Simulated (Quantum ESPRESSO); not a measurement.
The steps of a band-structure calculation for the (100) slab of Be (cut from a parent of space group no. 194; 8 atoms in the cell) with Quantum ESPRESSO.

Method: PBE, PSlibrary ultrasoft (PBE) pseudopotentials (plane waves; Quantum ESPRESSO).

Step 1 (scf):

```fortran
&control
   calculation = 'scf'
   prefix = 'scf'
   outdir = './tmp'
   pseudo_dir = './'
   tprnfor = .true.
   tstress = .true.
/
&system
   ibrav = 0
   nat = 8
   ntyp = 1
   ecutwfc = 40
   ecutrho = 240
   occupations = 'smearing'
   smearing = 'methfessel-paxton'
   degauss = 0.0147
/
&electrons
   conv_thr = 1e-10
   mixing_beta = 0.3
/
ATOMIC_SPECIES
Be     9.0122  Be.pbe-n-rrkjus_psl.1.0.0.UPF
CELL_PARAMETERS angstrom
   2.3150580000     0.0000000000     0.0000000000
   0.0000000000     3.6534450000     0.0000000000
   0.0000000000     0.0000000000    22.5379000000
ATOMIC_POSITIONS crystal
Be    0.5000000000    0.7500000000    0.3549580000
Be    0.0000000000    0.2500000000    0.3839670000
Be    0.0000000000    0.7500000000    0.4419840000
Be    0.5000000000    0.2500000000    0.4709930000
Be    0.5000000000    0.7500000000    0.5290070000
Be    0.0000000000    0.2500000000    0.5580160000
Be    0.0000000000    0.7500000000    0.6160330000
Be    0.5000000000    0.2500000000    0.6450420000
K_POINTS automatic
11 7 1  0 0 0
```

Step 2 (bands):

```fortran
&control
   calculation = 'bands'
   prefix = 'scf'
   outdir = './tmp'
   pseudo_dir = './'
   verbosity = 'high'
/
&system
   ibrav = 0
   nat = 8
   ntyp = 1
   ecutwfc = 40
   ecutrho = 240
   occupations = 'smearing'
   smearing = 'methfessel-paxton'
   degauss = 0.0147
   nbnd = 18
/
&electrons
   conv_thr = 1e-10
   startingwfc = 'random'
   diago_thr_init = 1.0d-6
   diagonalization = 'cg'
/
ATOMIC_SPECIES
Be     9.0122  Be.pbe-n-rrkjus_psl.1.0.0.UPF
CELL_PARAMETERS angstrom
   2.3150580000     0.0000000000     0.0000000000
   0.0000000000     3.6534450000     0.0000000000
   0.0000000000     0.0000000000    22.5379000000
ATOMIC_POSITIONS crystal
Be    0.5000000000    0.7500000000    0.3549580000
Be    0.0000000000    0.2500000000    0.3839670000
Be    0.0000000000    0.7500000000    0.4419840000
Be    0.5000000000    0.2500000000    0.4709930000
Be    0.5000000000    0.7500000000    0.5290070000
Be    0.0000000000    0.2500000000    0.5580160000
Be    0.0000000000    0.7500000000    0.6160330000
Be    0.5000000000    0.2500000000    0.6450420000
K_POINTS crystal_b
6
  0.00000000   0.00000000   0.00000000  14  ! G
  0.50000000   0.00000000   0.00000000   9  ! X
  0.50000000   0.50000000   0.00000000  14  ! S
  0.00000000   0.50000000   0.00000000   9  ! Y
  0.00000000   0.00000000   0.00000000  16  ! G
  0.50000000   0.50000000   0.00000000   1  ! S
```

Step 3 (bands.x):

```fortran
&bands
   prefix = 'scf'
   outdir = './tmp'
   filband = 'bands.dat'
   lsym = .false.
/
```

Output of bands (abridged):

```
     Atomic positions and unit cell read from directory:
     ./tmp/scf.save/

     Message from routine setup:
     using ibrav=0 with symmetry is DISCOURAGED, use correct ibrav instead
     G-vector sticks info
     --------------------
     sticks:   dense  smooth     PW     G-vecs:    dense   smooth      PW
     Sum         575     383    119                80701    43997    7967

     bravais-lattice index     =            0
   [... lines left out ...]
     unit-cell volume          =    1286.3955 (a.u.)^3
   [... lines left out ...]
     number of k points=    63  Methfessel-Paxton smearing, width (Ry)=  0.0147
                       cart. coord. in units 2pi/alat
        k(    1) = (   0.0000000   0.0000000   0.0000000), wk =   0.0317460
        k(    2) = (   0.0357143   0.0000000   0.0000000), wk =   0.0317460
        k(    3) = (   0.0714286   0.0000000   0.0000000), wk =   0.0317460
   [... 60 lines left out ...]

     Dense  grid:    80701 G-vectors     FFT dimensions: (  24,  36, 216)

     Smooth grid:    43997 G-vectors     FFT dimensions: (  18,  30, 180)

     The potential is recalculated from file :
     ./tmp/scf.save/charge-density

     negative rho (up, down):  5.869E-06 0.000E+00

     Band Structure Calculation
     CG style diagonalization

     ethr =  1.00E-06,  avg # of iterations = 48.6

     End of band structure calculation

          k = 0.0000 0.0000 0.0000 (  5505 PWs)   bands (ev):

   -10.6505  -9.3799  -7.5135  -4.7764  -3.8747  -3.1421  -2.3974  -0.2661
    -0.2460   0.9366   1.1324   2.2789   3.2112   3.4233   4.1563   4.5602
     5.3932   6.2306

          k = 0.0357 0.0000 0.0000 (  5509 PWs)   bands (ev):

   -10.6238  -9.3530  -7.4862  -4.7499  -3.8402  -3.1100  -2.3632  -0.2332
    -0.2120   0.9467   1.1534   2.3127   3.2338   3.4446   4.1870   4.5744
     5.4140   6.2478

   [... 61 blocks of this kind left out ...]
```

Output of bands.x (abridged):

```
     Reading xml data from directory:

     ./tmp/scf.save/

     G-vector sticks info
     --------------------
     sticks:   dense  smooth     PW     G-vecs:    dense   smooth      PW
     Sum         575     383    119                80701    43997    7967

     negative rho (up, down):  5.869E-06 0.000E+00
     Reading collected, re-writing distributed wavefunctions
     high-symmetry point:  0.0000 0.0000 0.0000   x coordinate   0.0000
     high-symmetry point:  0.5000 0.0000 0.0000   x coordinate   0.5000
     high-symmetry point:  0.5000 0.3168 0.0000   x coordinate   0.8168
     high-symmetry point:  0.0000 0.3168 0.0000   x coordinate   1.3168
     high-symmetry point:  0.0000 0.0000 0.0000   x coordinate   1.6337
     high-symmetry point:  0.5000 0.3168 0.0000   x coordinate   2.2256

     Plottable bands (eV) written to file bands.dat.gnu
     Bands written to file bands.dat

   JOB DONE.
```

The starting cell comes from a database of computed structures (which also holds hypothetical and non-ambient phases and stackings), without a prior relaxation at this level. The slab is cut from that crystal, and its faces are unrelaxed. Its lattice was rescaled in the plane by a random factor within 2.5 % of one.
